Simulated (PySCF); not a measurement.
Gas-phase reaction: 2 AlH2Cl + 3 AlCl2 = 4 AlHCl2 + Al

Computed with PySCF (xtb for GFN2) and rigid-rotor harmonic-oscillator thermochemistry at 1 bar. † marks an energy on the PBE0/def2-TZVP geometry and frequencies; other levels use their own. CCSD(T) freezes the core. Open shells (unrestricted): AlCl2 (multiplicity 2), Al (multiplicity 2, electronic degeneracy 6); the rest are closed-shell singlets. GFN2 has no spin-polarisation term. Spin-orbit splitting is ignored; it lowers the true energy and changes the entropy of Al. B3LYP is the form with VWN-RPA correlation. AlH2Cl, AlHCl2: computed as isolated molecules; such fragments, hydroxides, amides, oligomers or adducts are transient or little studied in the gas. CCSD(T) isn't extrapolated to the basis-set limit; its ΔH°(298 K) is -211.4 kJ in def2-SVP and -199.9 kJ in def2-TZVPP. The harmonic model lacks anharmonicity and excited electronic states, which grow with temperature; levels with a mode under 35 cm⁻¹ are left out.

ΔH° and ΔS° at 298 K: B3LYP/def2-TZVP† -171 kJ, -56 J/K; BLYP/def2-TZVP† -160 kJ, -56 J/K; CCSD(T)/def2-SVP† -211 kJ, -56 J/K; CCSD(T)/def2-TZVPP† -200 kJ, -56 J/K; GFN2-xTB -32 kJ, -59 J/K.

Problem. With the heat capacities included, give log10 K (1 bar) at 500, 1000, 1400, 1600, 1800 K from B3LYP/def2-TZVP†, BLYP/def2-TZVP†, CCSD(T)/def2-SVP†, CCSD(T)/def2-TZVPP†, GFN2-xTB.

Solution. 
| T (K) | B3LYP/def2-TZVP† | BLYP/def2-TZVP† | CCSD(T)/def2-SVP† | CCSD(T)/def2-TZVPP† | GFN2-xTB |
|---|---|---|---|---|---|
| 500 | 14.9 | 13.9 | 19.2 | 18.0 | 0.3 |
| 1000 | 6.2 | 5.7 | 8.4 | 7.8 | -1.1 |
| 1400 | 3.8 | 3.4 | 5.3 | 4.9 | -1.5 |
| 1600 | 3.1 | 2.8 | 4.4 | 4.0 | -1.6 |
| 1800 | 2.5 | 2.2 | 3.7 | 3.4 | -1.6 |
